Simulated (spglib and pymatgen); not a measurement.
```cif
data_Ba4Cl16Zn4
_chemical_formula_sum 'Ba4 Zn4 Cl16'
_space_group_name_H-M_alt 'Pbcn'
_space_group_IT_number 60
_space_group_name_Hall '-P 2n 2ab'
_cell_length_a 6.52424
_cell_length_b 15.45838
_cell_length_c 6.87125
_cell_angle_alpha 90.000
_cell_angle_beta 90.000
_cell_angle_gamma 90.000
loop_
_atom_site_label
_atom_site_type_symbol
_atom_site_symmetry_multiplicity
_atom_site_Wyckoff_symbol
_atom_site_fract_x
_atom_site_fract_y
_atom_site_fract_z
_atom_site_occupancy
Ba1 Ba 4 c 0.00000 0.12915 0.25000 1
Zn1 Zn 4 c 0.00000 0.39025 0.25000 1
Cl1 Cl 8 d 0.14657 0.29996 0.02640 1
Cl2 Cl 8 d 0.25302 0.46261 0.40683 1
```

Task: Which lines does a powder of this crystal give with Cu Kα radiation (λ = 1.54184 Å)?

Result: Simulated powder pattern, Cu Kα, λ = 1.54184 Å (kinematic, ideal powder, no thermal factors, no anomalous dispersion; the 30 strongest lines at most, above 1 %, up to 2θ = 90°):

```json
[
 {"2θ (°)": "19.62", "I/Imax (%)": "100", "hkl": "(111)"},
 {"2θ (°)": "23.01", "I/Imax (%)": "13", "hkl": "(040)"},
 {"2θ (°)": "25.56", "I/Imax (%)": "49", "hkl": "(131)"},
 {"2θ (°)": "25.93", "I/Imax (%)": "6.1", "hkl": "(002)"},
 {"2θ (°)": "27.34", "I/Imax (%)": "6.0", "hkl": "(200)"},
 {"2θ (°)": "29.85", "I/Imax (%)": "18", "hkl": "(141)"},
 {"2θ (°)": "30.89", "I/Imax (%)": "6.5", "hkl": "(211)"},
 {"2θ (°)": "31.63", "I/Imax (%)": "7.8", "hkl": "(122)"},
 {"2θ (°)": "32.52", "I/Imax (%)": "8.5", "hkl": "(221)"},
 {"2θ (°)": "34.25", "I/Imax (%)": "11", "hkl": "(132)"},
 {"2θ (°)": "34.66", "I/Imax (%)": "17", "hkl": "(151)"},
 {"2θ (°)": "34.94", "I/Imax (%)": "29", "hkl": "(042)"},
 {"2θ (°)": "36.03", "I/Imax (%)": "29", "hkl": "(240)"},
 {"2θ (°)": "37.27", "I/Imax (%)": "6.3", "hkl": "(061)"},
 {"2θ (°)": "38.04", "I/Imax (%)": "26", "hkl": "(202)"},
 {"2θ (°)": "42.22", "I/Imax (%)": "9.4", "hkl": "(113)"},
 {"2θ (°)": "43.25", "I/Imax (%)": "5.2", "hkl": "(170)"},
 {"2θ (°)": "44.07", "I/Imax (%)": "9.5", "hkl": "(311)"},
 {"2θ (°)": "44.93", "I/Imax (%)": "16", "hkl": "(242)"},
 {"2θ (°)": "45.32", "I/Imax (%)": "10", "hkl": "(171)"},
 {"2θ (°)": "45.51", "I/Imax (%)": "13", "hkl": "(133)"},
 {"2θ (°)": "47.26", "I/Imax (%)": "11", "hkl": "(331)"},
 {"2θ (°)": "51.60", "I/Imax (%)": "5.4", "hkl": "(153)"},
 {"2θ (°)": "54.48", "I/Imax (%)": "8.2", "hkl": "(082)"},
 {"2θ (°)": "55.25", "I/Imax (%)": "6.4", "hkl": "(280)"},
 {"2θ (°)": "58.83", "I/Imax (%)": "4.9", "hkl": "(044)"},
 {"2θ (°)": "58.86", "I/Imax (%)": "6.4", "hkl": "(313)"},
 {"2θ (°)": "59.88", "I/Imax (%)": "5.2", "hkl": "(173)"},
 {"2θ (°)": "60.96", "I/Imax (%)": "5.6", "hkl": "(204)"},
 {"2θ (°)": "68.10", "I/Imax (%)": "5.6", "hkl": "(442)"}
]
```

Structure: Materials Project mp-23522, relaxed with DFT. Worked out with spglib and pymatgen to 0.01 Å.
